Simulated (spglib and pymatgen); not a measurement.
# Na6MgCl8 structure problem

A powder of Na6MgCl8 is cubic.

Simulated powder pattern, Co Kα, λ = 1.79026 Å (kinematic, ideal powder, no thermal factors, no anomalous dispersion; the 18 strongest lines at most, above 1 %, up to 2θ = 90°):

```
2θ (°)  I/Imax (%)
------  ----------
16.01           19
18.51          1.1
32.34           12
37.52          100
42.15          1.4
49.39          8.4
54.11           61
56.81          3.1
64.46          1.9
67.70           19
70.09          4.6
76.28          2.9
80.07          8.2
82.31          1.5
88.26          1.6
```

**Question.** Assign Miller indices and find the cell.

**Answer.** With 1/d² = (h² + k² + l²)/a², the values of sin²θ stand in the ratios 3 : 4 : 12 : 16 : 20 : 27 : 32 : 35 : 44 : 48 : 51 : 59 : 64 : 67 : 75. Centring F, a = b = c = 11.133 Å, α = β = γ = 90.00°. Lines: 16.01° (111), 18.51° (200), 32.34° (222), 37.52° (400), 42.15° (420), 49.39° (511)+(333), 54.11° (440), 56.81° (531), 64.46° (622), 67.70° (444), 70.09° (551)+(711), 76.28° (553)+(731), 80.07° (800), 82.31° (733), 88.26° (555)+(751). The structure behind the pattern has space group Fm-3m (No. 225); the lines alone need not fix it.

Structure: Materials Project mp-1210184, relaxed with DFT. By spglib and pymatgen, symprec 0.01 Å.
